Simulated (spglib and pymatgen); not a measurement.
Film: Tc3P, I-4 (No. 82), a = b = 9.4821 Å, c = 4.8321 Å, α = β = γ = 90.00°.

Substrate: Cu, Fm-3m (No. 225), a = b = c = 3.5774 Å, α = β = γ = 90.00°; face (001).

Find a small coincidence cell for low-index faces of Tc3P on Cu (001), and its misfit.

This is not unique; one that fits is lattice matching after Zur and McGill, cells up to 250 Å², about 3 % in length and 1 % in angle, strain as put on the film; geometry alone, chemistry at the interface ignored.

```
film face  film meshes  substrate meshes  area (Å²)  side 1 (Å)  side 2 (Å)  angle (°)  strain 1 (%)  strain 2 (%)
---------  -----------  ----------------  ---------  ----------  ----------  ---------  ------------  ------------
(001)                2                29      185.6       13.62       13.62       90.0          +1.6          +1.6
(100)                5                36      230.4       10.73       21.46       90.0          +0.8          -0.3
(110)                7                35      224.0       13.62       17.71       68.2          +1.6          -2.7
(101)                4                32      204.8        7.15       28.84       82.9          +0.4          +1.2
```

Cu: Structure: Materials Project mp-30, relaxed with DFT.

Coordinates from mp-17449 of the Materials Project (computed, not measured). Worked out with spglib and pymatgen to 0.01 Å.
